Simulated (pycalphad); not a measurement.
## Phase fractions of Al-4.5Sn (at.%)

Computed with pycalphad from the COST 507 light-alloy database (1999), at 1 atm. The data set is of 1999 and partly superseded. Phase fractions are per mole of atoms.

| T (°C) | liquid | fcc | bct (Sn) |
|---|---|---|---|
| 647 | 1.000 | - | - |
| 607 | 0.326 | 0.674 | - |
| 567 | 0.083 | 0.917 | - |
| 527 | 0.065 | 0.935 | - |
| 487 | 0.058 | 0.942 | - |
| 447 | 0.053 | 0.947 | - |
| 407 | 0.051 | 0.949 | - |
| 367 | 0.049 | 0.951 | - |
| 327 | 0.048 | 0.952 | - |
| 287 | 0.047 | 0.953 | - |
| 247 | 0.046 | 0.954 | - |
| 207 | - | 0.955 | 0.045 |
| 167 | - | 0.955 | 0.045 |
| 127 | - | 0.955 | 0.045 |
| 87 | - | 0.955 | 0.045 |
